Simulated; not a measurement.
# Straining KBaBiWO6 (F-43m): density functionals against G0W0

Aim: how the gap of KBaBiWO6 (F-43m) follows strain, by a semilocal functional, a hybrid and G0W0.

Method: a semilocal functional, HSE06 and G0W0, plane waves, PAW.

**1. The structure**

It takes space group F-43m (No. 216, cubic). The conventional cell has a = 8.599 Å, b = 8.599 Å, c = 8.599 Å, α = 90.00°, β = 90.00°, γ = 90.00°. Nearest to K lie 12 O at 3.05 Å. Nearest to Ba lie 12 O at 3.05 Å. Bi has 6 O at 2.34 Å nearest. Nearest to W lie 6 O at 1.96 Å. Nearest to O lie 1 W at 1.96 Å and 1 Bi at 2.34 Å and 2 Ba at 3.05 Å and 2 K at 3.05 Å. Farther neighbours and most contacts between anions are not listed.

The start is the Materials Project's (PBE, PBE+U or r2SCAN) relaxed structure. Spin-orbit coupling is left out unless a step names it.

**2. Unstrained: relaxing the ions**

A relaxation at this level of theory: leftover forces would pass straight into the levels.

This step: DFT, PBE, plane waves, PAW; PAW set soft_1.

input.yaml reads:

```yaml
crystal:
  lattice:
    - [0.0, 4.2993894, 4.2993894]
    - [4.2993894, 0.0, 4.2993894]
    - [4.2993894, 4.2993894, 0.0]
  atoms:
    - { symbol: K, position: [0.75, 0.75, 0.75] }
    - { symbol: Ba, position: [0.25, 0.25, 0.25] }
    - { symbol: Bi, position: [0.0, 0.0, 0.0] }
    - { symbol: W, position: [0.5, 0.5, 0.5] }
    - { symbol: O, position: [0.72784969, 0.27215031, 0.27215031] }
    - { symbol: O, position: [0.27215031, 0.72784969, 0.72784969] }
    - { symbol: O, position: [0.72784969, 0.72784969, 0.27215031] }
    - { symbol: O, position: [0.27215031, 0.27215031, 0.72784969] }
    - { symbol: O, position: [0.27215031, 0.72784969, 0.27215031] }
    - { symbol: O, position: [0.72784969, 0.27215031, 0.72784969] }
kpoints:
  mp_grid: { grid: [4, 4, 4] }
hamiltonian:
  xc: pbe
  pseudopotentials: { kind: paw, paw: { folder: soft_1 } }
scf:
  occupations: { method: fermi_dirac, width: 0.02 }
relax:
  f_tol: 0.02
  max_steps: 60
```

Launch:

```
$ dft run input.yaml --threads 2 --pin off --max-ram 92160MiB --backend cuda --events-out ev --progress --plain --runs-dir out --devices 1 --max-vram 13GiB
```

Numbers of over 12 decimals in the logs are rounded to 6 here.

Output:

```text
GPUs: using 1 of 1 available (devices: 1).
Engine: dft, x86_64-unknown-linux-gnu
Pseudopotentials: kind: paw
Pseudopotential: K, paw, valence charge 9, recommended cutoff 420 eV (normal), soft_1/K.paw
Pseudopotential: Ba, paw, valence charge 10, recommended cutoff 420 eV (normal), soft_1/Ba.paw
Pseudopotential: Bi, paw, valence charge 15, recommended cutoff 420 eV (normal), soft_1/Bi.paw
Pseudopotential: W, paw, valence charge 14, recommended cutoff 420 eV (normal), soft_1/W.paw
Pseudopotential: O, paw, valence charge 6, recommended cutoff 420 eV (normal), soft_1/O.paw
Functional definition: PBE
  parameter kappa = 0.804
  parameter beta = 0.066725
  exchange = pbe_x(kappa = kappa, mu = beta*pi^2/3)
  correlation = pbe_c(beta = beta)
device memory: the entry about to start is reckoned to put 2.6 GiB on a device that reports 41.8 GiB free (of which the cap on the GPU budget leaves the run 13.0 GiB)
GPU FFT provider: cuFFT
GPU libraries: cuBLAS 13.8.2, cuFFT 12.4.0, cuSOLVER 12.3.4
Crystal: 10 atoms, lattice volume = 158.946 Å³
Basis set: ecut = 420 eV, 3119 PW (Γ), exchange–correlation on 90×90×90 points (8 copies of the dense FFT grid, shifted against one another)
Bands: 52, of which v1, the nominal top of the filled ones, is band 42 counted from 1 (41 counted from 0)
Symmetry: 24 space group operations
Space group: F-43m (ITA 216), of the structure as read, at distance tolerance 5.4e-5 Å
k-points: 8 of 64 (time reversal used)
Non-local potential: K, projectors of the file, l = 0: 3, l = 1: 2, l = 2: 2
Non-local potential: Ba, projectors of the file, l = 0: 3, l = 1: 2, l = 2: 2, l = 3: 2
Non-local potential: Bi, projectors of the file, l = 0: 2, l = 1: 2, l = 2: 2, l = 3: 1
Non-local potential: W, projectors of the file, l = 0: 3, l = 1: 2, l = 2: 2, l = 3: 1
Non-local potential: O, projectors of the file, l = 0: 2, l = 1: 2, l = 2: 1
PAW form: soft (Blöchl's): semilocal exchange-correlation on the pseudo side does not see the compensation charge
PAW one-centre angular grid: K, 110 points (default); XC on 64 Gauss nodes
PAW one-centre angular grid: Ba, 194 points (default); XC on 64 Gauss nodes
PAW one-centre angular grid: Bi, 590 points (default); XC on 64 Gauss nodes
PAW one-centre angular grid: W, 590 points (default); XC on 64 Gauss nodes
PAW one-centre angular grid: O, 110 points (default); XC on 64 Gauss nodes
Initial density: superposition of atomic densities (chi_scale 0.1, normalization cell, long waves kept (reshape's long-wave potential 0.01 eV rms))
Initial wavefunctions: pseudopotential atomic-orbital guess
GPU buffer pool allocated for 91125 grid points (all kernels)
GPU transforms: local potential and band sums: pruned to the plane-wave sphere, on 45×45×45
[...]
SCF iter   7: F=-33683.349859 eV  HF=-33683.349859 eV  |F-HF|=9.97e-7  |Δ(HF+E_count)|=   4.12e-5  Δρ=2.40e-5  dr2=1.18e-6  ethr=1.19e-8  ⟨swp⟩=4.0  Hψ=1412  notcnv=0
SCF 1 converged in 7 iterations: F = -33683.349859 eV  dr2 = 1.18e-6
[...]
relax step   1: F+E_penalty+E_count = -33683.34985950 eV  Δ(F+E_penalty+E_count) = +0.000e0 eV  max|allowed force component| = 6.801e-1 eV/Å  Δτ_max = 0.0000 Å  (7 SCF iters, dr2 threshold 1.00e-5 eV, accepted)
[...]
relax step   2: F+E_penalty+E_count = -33683.38627077 eV  Δ(F+E_penalty+E_count) = -3.641e-2 eV  max|allowed force component| = 1.623e-1 eV/Å  Δτ_max = 0.0230 Å  (5 SCF iters, dr2 threshold 2.89e-5 eV, accepted)
[...]
relax step   4: F+E_penalty+E_count = -33683.38836187 eV  Δ(F+E_penalty+E_count) = -4.204e-7 eV  max|allowed force component| = 4.882e-4 eV/Å  Δτ_max = 0.0000 Å  (4 SCF iters, accepted)
SCF converged after 4 iterations
Free energy (F): -33683.388362 eV
Harris-Foulkes:  -33683.388362 eV  (|F-HF|=6.62e-10)
Internal energy: -33683.388362 eV  (E = F + TS)
E sigma→0 (E₀):  -33683.388362 eV
Fermi energy:    9.839920 eV
--- Per-component energies (eV) ---
  E_band       = -453.808667
  E_kinetic    = 2087.046632
  E_local      = -5462.184079  (includes V_loc(G=0)·N_el)
  E_nonlocal   = 803.623866
  E_hartree    = 2050.065404
  E_xc         = -1183.954887
  E_vxc        = -1205.163136  (∫ρ·V_xc dr)
  E_paw        = -26187.387055  (= ΣΔE_a)
  E_vpaw       = -777.267850  (= ΣTr[D̂ρ^β])
  E_aug_tail   = 0.004884  (compensation charges beyond the density's cutoff)
  E_ewald      = -5790.603127
  E_smearing   = -0.000000  (= −TS)
  E_closure    = -0.000000  (closes the sum)
  Σ components = -33683.388362   (vs F -33683.388362, Δ=0.00e0)
--- Forces (eV/Å), atoms counted from 1 ---
  atom   1  K     -0.00000000     0.00000000    -0.00000000
  atom   2  Ba     0.00000000    -0.00000000    -0.00000000
  atom   3  Bi     0.00000000    -0.00000000     0.00000000
  atom   4  W     -0.00000000     0.00000000     0.00000000
  atom   5  O     -0.00048818     0.00000000     0.00000000
  atom   6  O      0.00048818    -0.00000000     0.00000000
  atom   7  O      0.00000000    -0.00000000     0.00048818
  atom   8  O     -0.00000000     0.00000000    -0.00048818
  atom   9  O     -0.00000000    -0.00048818     0.00000000
  atom  10  O      0.00000000     0.00048818    -0.00000000
  max |Σ_I F_I| component: 9.07e-18 eV/Å
--- Relaxed structure (4 steps of the walk, 4 accepted, 0 SCFs on fresh bases) ---
  F+E_penalty+E_count = -33683.38836187 eV   max|allowed force component| = 4.882e-4 eV/Å
  atoms:
    - { symbol: K, position: [0.75, 0.75, 0.75] }
    - { symbol: Ba, position: [0.250000, 0.250000, 0.250000] }
    - { symbol: Bi, position: [1.1095737359673264e-19, -1.3113144152340926e-19, -1.1095737359673202e-19] }
    - { symbol: W, position: [0.500000, 0.500000, 0.500000] }
    - { symbol: O, position: [0.725674, 0.274326, 0.274326] }
    - { symbol: O, position: [0.274326, 0.725674, 0.725674] }
    - { symbol: O, position: [0.725674, 0.725674, 0.274326] }
    - { symbol: O, position: [0.274326, 0.274326, 0.725674] }
    - { symbol: O, position: [0.274326, 0.725674, 0.274326] }
    - { symbol: O, position: [0.725674, 0.274326, 0.725674] }
```

Elapsed: 11 s, on 1 × NVIDIA H100 80GB HBM3 (shared by 6 runs) with 2 threads of AMD EPYC 7R13 (Zen 3), shared host; peak memory 1 GiB.

The steps of the relaxation:

```csv
step,energy less that of the first step (eV),largest force component (eV/Å)
1,0.0000,0.6801
2,-0.0364,0.1623
3,-0.0385,0.0004
4,-0.0385,0.0005
```

Forces are held to the 24 operations that the run works with; a distortion that breaks them can't arise in this run.

The atoms that moved most (Å):

| atom | dx | dy | dz | length |
| --- | --- | --- | --- | --- |
| O6 | -0.019 | 0.000 | 0.000 | 0.019 |
| O8 | 0.000 | 0.000 | 0.019 | 0.019 |
| O5 | 0.019 | 0.000 | 0.000 | 0.019 |
| O9 | 0.000 | 0.019 | 0.000 | 0.019 |
| O10 | 0.000 | -0.019 | 0.000 | 0.019 |
| O7 | 0.000 | 0.000 | -0.019 | 0.019 |

**3. Unstrained: relaxing the ions**

input.yaml reads:

```yaml
crystal:
  lattice:
    - [0.0, 4.2993894, 4.2993894]
    - [4.2993894, 0.0, 4.2993894]
    - [4.2993894, 4.2993894, 0.0]
  atoms:
    - { symbol: K, position: [0.75, 0.75, 0.75] }
    - { symbol: Ba, position: [0.25, 0.25, 0.25] }
    - { symbol: Bi, position: [0.0, 0.0, 0.0] }
    - { symbol: W, position: [0.5, 0.5, 0.5] }
    - { symbol: O, position: [0.7256740377, 0.2743259623, 0.2743259623] }
    - { symbol: O, position: [0.2743259623, 0.7256740377, 0.7256740377] }
    - { symbol: O, position: [0.7256740377, 0.7256740377, 0.2743259623] }
    - { symbol: O, position: [0.2743259623, 0.2743259623, 0.7256740377] }
    - { symbol: O, position: [0.2743259623, 0.7256740377, 0.2743259623] }
    - { symbol: O, position: [0.7256740377, 0.2743259623, 0.7256740377] }
kpoints:
  mp_grid: { grid: [4, 4, 4] }
hamiltonian:
  xc: pbe
  pseudopotentials: { kind: paw, paw: { folder: soft_1 } }
scf:
  occupations: { method: fermi_dirac, width: 0.02 }
relax:
  f_tol: 0.01
```

Output:

```text
GPUs: using 1 of 1 available (devices: 1).
[...]
GPU FFT provider: cuFFT
GPU libraries: cuBLAS 13.8.2, cuFFT 12.4.0, cuSOLVER 12.3.4
Crystal: 10 atoms, lattice volume = 158.946 Å³
Basis set: ecut = 420 eV, 3119 PW (Γ), exchange–correlation on 90×90×90 points (8 copies of the dense FFT grid, shifted against one another)
Bands: 52, of which v1, the nominal top of the filled ones, is band 42 counted from 1 (41 counted from 0)
Symmetry: 24 space group operations
[...]
k-points: 8 of 64 (time reversal used)
[...]
GPU buffer pool allocated for 91125 grid points (all kernels)
[...]
SCF iter   1: F=—  HF=-33687.852973 eV  |F-HF|=—  |Δ(HF+E_count)|=         —  Δρ=6.91e-2  dr2=1.61e1  ethr=3.10e-3  ⟨swp⟩=12.1  Hψ=2113  notcnv=0
[...]
SCF iter   7: F=-33683.388361 eV  HF=-33683.388360 eV  |F-HF|=1.02e-6  |Δ(HF+E_count)|=   4.01e-5  Δρ=2.40e-5  dr2=1.15e-6  ethr=2.98e-9  ⟨swp⟩=4.2  Hψ=1421  notcnv=0
SCF 1 converged in 7 iterations: F = -33683.388361 eV  dr2 = 1.15e-6
[...]
relax step   1: F+E_penalty+E_count = -33683.38836146 eV  Δ(F+E_penalty+E_count) = +0.000e0 eV  max|allowed force component| = 3.587e-4 eV/Å  Δτ_max = 0.0000 Å  (7 SCF iters, dr2 threshold 2.50e-6 eV, accepted)
[...]
GPU FFT provider: cuFFT
GPU libraries: cuBLAS 13.8.2, cuFFT 12.4.0, cuSOLVER 12.3.4
[...]
GPU buffer pool allocated for 91125 grid points (all kernels)
[...]
SCF 2 converged in 4 iterations: F = -33683.388362 eV  dr2 = 1.53e-8
relax step   2: F+E_penalty+E_count = -33683.38836186 eV  Δ(F+E_penalty+E_count) = -3.985e-7 eV  max|allowed force component| = 4.876e-4 eV/Å  Δτ_max = 0.0000 Å  (4 SCF iters, accepted)
SCF converged after 4 iterations
Free energy (F): -33683.388362 eV
[...]
Internal energy: -33683.388362 eV  (E = F + TS)
E sigma→0 (E₀):  -33683.388362 eV
Fermi energy:    9.839885 eV
[...]
--- Forces (eV/Å), atoms counted from 1 ---
  atom   1  K     -0.00000000     0.00000000     0.00000000
  atom   2  Ba     0.00000000    -0.00000000     0.00000000
  atom   3  Bi     0.00000000    -0.00000000    -0.00000000
  atom   4  W     -0.00000000     0.00000000     0.00000000
  atom   5  O     -0.00048762     0.00000000     0.00000000
  atom   6  O      0.00048762    -0.00000000     0.00000000
  atom   7  O      0.00000000    -0.00000000     0.00048762
  atom   8  O     -0.00000000     0.00000000    -0.00048762
  atom   9  O     -0.00000000    -0.00048762     0.00000000
  atom  10  O      0.00000000     0.00048762    -0.00000000
  max |Σ_I F_I| component: 1.37e-17 eV/Å
--- Relaxed structure (2 steps of the walk, 2 accepted, 0 SCFs on fresh bases) ---
  F+E_penalty+E_count = -33683.38836186 eV   max|allowed force component| = 4.876e-4 eV/Å
  atoms:
    - { symbol: K, position: [0.75, 0.75, 0.75] }
    - { symbol: Ba, position: [0.250000, 0.250000, 0.250000] }
    - { symbol: Bi, position: [0.0, 0.0, 0.0] }
    - { symbol: W, position: [0.500000, 0.500000, 0.500000] }
    - { symbol: O, position: [0.725674, 0.274326, 0.274326] }
    - { symbol: O, position: [0.274326, 0.725674, 0.725674] }
    - { symbol: O, position: [0.725674, 0.725674, 0.274326] }
    - { symbol: O, position: [0.274326, 0.274326, 0.725674] }
    - { symbol: O, position: [0.274326, 0.725674, 0.274326] }
    - { symbol: O, position: [0.725674, 0.274326, 0.725674] }
```

Run time: 7.2 s. Hardware: 1 × NVIDIA H100 80GB HBM3 (shared by 6 runs) with 2 threads; peak memory 0.99 GiB.

No atom moved by 0.005 Å in the relaxation.

**4. Unstrained: PBE**

input.yaml, as its differences from that of step 3:

```diff
@@ -17,3 +17,12 @@
 kpoints:
-  mp_grid: { grid: [4, 4, 4] }
+  mp_grid: { grid: [6, 6, 6] }
+  band_path:
+    path:
+      - [0.0, 0.0, 0.0]
+      - [-0.5, -0.5, 0.0]
+      - [-0.375, -0.375, 0.25]
+      - [-0.375, 0.0, 0.375]
+      - [0.0, 0.0, 0.5]
+      - [-0.5, -0.25, 0.25]
+    npoints: 1
 hamiltonian:
@@ -23,3 +32,6 @@
   occupations: { method: fermi_dirac, width: 0.02 }
-relax:
-  f_tol: 0.01
+  n_extra_bands: 7
+output:
+  eigenvalues: true
+  forces: true
+  stress: true
```

Output:

```text
[...]
GPUs: using 1 of 1 available (devices: 1).
[...]
GPU FFT provider: cuFFT
GPU libraries: cuBLAS 13.8.2, cuFFT 12.4.0, cuSOLVER 12.3.4
Crystal: 10 atoms, lattice volume = 158.946 Å³
Basis set: ecut = 420 eV, 3119 PW (Γ), exchange–correlation on 90×90×90 points (8 copies of the dense FFT grid, shifted against one another)
Bands: 49, of which v1, the nominal top of the filled ones, is band 42 counted from 1 (41 counted from 0)
Symmetry: 24 space group operations
[...]
k-points: 16 of 216 (time reversal used)
[...]
GPU buffer pool allocated for 91125 grid points (all kernels)
[...]
SCF iter   1: F=—  HF=-33687.853109 eV  |F-HF|=—  |Δ(HF+E_count)|=         —  Δρ=6.91e-2  dr2=1.61e1  ethr=3.10e-3  ⟨swp⟩=12.4  Hψ=3775  notcnv=0
[...]
SCF iter  10: F=-33683.389031 eV  HF=-33683.389031 eV  |F-HF|=5.46e-10  |Δ(HF+E_count)|=   1.36e-8  Δρ=1.11e-6  dr2=3.46e-9  ethr=1.19e-10  ⟨swp⟩=4.0  Hψ=2428  notcnv=0
SCF 1 converged in 10 iterations: F = -33683.389031 eV  dr2 = 3.46e-9
[...]
NSCF: frozen V_eff on 6 k-points
SCF converged after 10 iterations
Free energy (F): -33683.389031 eV
[...]
Internal energy: -33683.389031 eV  (E = F + TS)
E sigma→0 (E₀):  -33683.389031 eV
Fermi energy:    9.839779 eV
[...]
--- Forces (eV/Å), atoms counted from 1 ---
  atom   1  K     -0.00000000     0.00000000     0.00000000
  atom   2  Ba     0.00000000    -0.00000000     0.00000000
  atom   3  Bi     0.00000000    -0.00000000     0.00000000
  atom   4  W     -0.00000000     0.00000000     0.00000000
  atom   5  O     -0.00094707     0.00000000    -0.00000000
  atom   6  O      0.00094707    -0.00000000    -0.00000000
  atom   7  O      0.00000000    -0.00000000     0.00094707
  atom   8  O     -0.00000000     0.00000000    -0.00094707
  atom   9  O     -0.00000000    -0.00094707     0.00000000
  atom  10  O      0.00000000     0.00094707    -0.00000000
  max |Σ_I F_I| component: 5.53e-18 eV/Å
--- Stress (GPa, compression-positive) ---
       -1.316650       0.000000      -0.000000
       -0.000000      -1.316650       0.000000
       -0.000000       0.000000      -1.316650
  P = ⅓ Tr σ = -1.3167 GPa (-13.167 kbar)
--- Band table (eV; the first three rows and the last of 16) ---
  k-point 0: bands = [... 38 lower, 7.2161, 8.0109, 8.0109, 8.0109, 11.3397, 11.3397, 11.3397, 12.7410, ... 3 higher]
  k-point 1: bands = [... 38 lower, 7.7090, 7.8981, 7.8981, 7.9601, 11.2686, 11.3870, 11.3870, 12.7226, ... 3 higher]
  k-point 2: bands = [... 38 lower, 7.6456, 7.6456, 7.8407, 8.4266, 11.0636, 11.3930, 11.3930, 12.7117, ... 3 higher]
  k-point 15: bands = [... 38 lower, 7.3076, 7.5180, 7.6317, 7.8435, 11.2442, 11.6730, 11.9849, 12.9218, ... 3 higher]
```

Run time: 7.9 s. Hardware: 1 × NVIDIA H100 80GB HBM3 (shared by 6 runs) with 2 threads; peak memory 0.99 GiB.

This step gave:

```
pressure             : -1.317 GPa
gap                  : 2.168 eV
valence top at       : L
conduction bottom at : L
least direct gap     : 2.168 eV
```

The gap is direct, at (0.000, 0.000, 0.500).

**5. Unstrained: G0W0**

G0W0 replaces the xc potential by the self-energy, built once from these orbitals. Only a window of levels is corrected, while the sums run over the empty bands that the input names. This step takes PAW set soft_1 files.

This step: G0W0 on PBE, plane waves, PAW; PAW set soft_1.

input.yaml, the sections that differ from step 4:

```yaml
kpoints:
  mp_grid: { grid: [4, 4, 4] }
scf:
  occupations: { method: fixed }
gw:
  n_empty_bands: 597
  ecut_chi: 140
  qp_bands: [v3, c3]
  qp_kpoints: band_edges
  screening: { model: contour_deformation }
# crystal, hamiltonian: as in step 4
# output: removed
```

Output:

```text
GPUs: using 1 of 1 available (devices: 1).
[...]
GPU FFT provider: cuFFT
GPU libraries: cuBLAS 13.8.2, cuFFT 12.4.0, cuSOLVER 12.3.4
Crystal: 10 atoms, lattice volume = 158.946 Å³
Basis set: ecut = 420 eV, 3119 PW (Γ)
Bands: 52, of which v1, the nominal top of the filled ones, is band 42 counted from 1 (41 counted from 0)
Symmetry: 24 space group operations
[...]
k-points: 8 of 64 (time reversal used)
[...]
GPU buffer pool allocated for 91125 grid points (all kernels)
[...]
SCF iter   1: F=—  HF=-33687.853303 eV  |F-HF|=—  |Δ(HF+E_count)|=         —  Δρ=6.91e-2  dr2=1.61e1  ethr=3.10e-3  ⟨swp⟩=5.2  Hψ=1405  notcnv=0  defer=50
[...]
SCF iter  10: F=-33683.388406 eV  HF=-33683.388406 eV  |F-HF|=1.01e-8  |Δ(HF+E_count)|=   1.26e-7  Δρ=2.09e-6  dr2=1.04e-8  ethr=1.19e-10  ⟨swp⟩=11.6  Hψ=1585  notcnv=0
SCF 1 converged in 10 iterations: F = -33683.388406 eV  dr2 = 1.04e-8
[...]
0    40      8.0113   -25.7106     4.7566   -20.5422  0.7098     7.5961     7.5996  root
     0    41      8.0113   -25.7106     4.7566   -20.5422  0.7098     7.5961     7.5996  root
     0    42      8.0113   -25.7106     4.7566   -20.5422  0.7098     7.5961     7.5996  root
     0    43     11.3397   -15.0123    -4.3364   -20.0247  0.7603    12.0227    12.0156  root
     0    44     11.3397   -15.0123    -4.3364   -20.0247  0.7603    12.0227    12.0156  root
     0    45     11.3397   -15.0123    -4.3364   -20.0247  0.7603    12.0227    12.0156  root
     1    40      7.7782   -25.2791     4.7343   -20.1042  0.7094     7.3334     7.3376  root
     1    41      7.9044   -25.5645     4.7909   -20.3448  0.7086     7.4717     7.4756  root
[...]
7    42      7.8790   -25.6653     3.4846   -21.8245  0.7388     7.5207     7.5228  root
     7    43     11.3897   -14.8596    -4.3965   -19.9397  0.7606    12.0807    12.0734  root
     7    44     11.4754   -15.3634    -4.3400   -20.4155  0.7563    12.1956    12.1875  root
     7    45     11.9847   -16.6792    -4.6077   -22.0915  0.7389    12.8018    12.7892  root
[key lines of the parts left out:]
SCF converged after 10 iterations
Free energy (F): -33683.388406 eV
Fermi energy:    8.755814 eV
```

Run time: 49 s. Hardware: 1 × NVIDIA H100 80GB HBM3 (shared by 6 runs) with 2 threads; peak memory 2.1 GiB; 62 s of CPU time.

Numbers from this step:

* bands summed: 639
* RPA ε∞ on this mesh (eigenvalues): 5.535, 5.535, 5.535
* plane waves in the screening matrix: 609
* q-points in the mesh: 64
* G0W0 gap on the mesh: 3.052 eV
* k of the valence top: 0, 0, -0.5
* k of the conduction bottom: 0, 0, -0.5
* starting gap on the mesh: 2.168 eV
* Z at the valence top: 0.7521
* Z at the conduction bottom: 0.7761
* least direct G0W0 gap on the computed points: 3.052 eV

The gap on the mesh goes from 2.17 eV to 3.05 eV, a correction of +0.88 eV. Between the two edge states, bare exchange in place of the xc potential would open the gap by 7.90 eV, and correlation takes back 7.02 eV.

(Continued in part 2 of 4.)

[Paths, hosts, dates, memory and timing lines, banners, echoed tables and standing remarks are left out of the program output.]

[Logs are printed without paths, hosts, clocks, repeated set-up lines and the standing remarks that a program may print on its own settings, such as how far it seeks lower states.]

[Runs of the session that timed out or met a known fault of the program may be left out.]

[Cells called generated may have been cut or substituted from an entry of the Crystallography Open Database or the Materials Project.]

[Hosts, paths, dates, database ids (printed as entryN), source tags and the programs' standing remarks are cut or masked in the printed files.]
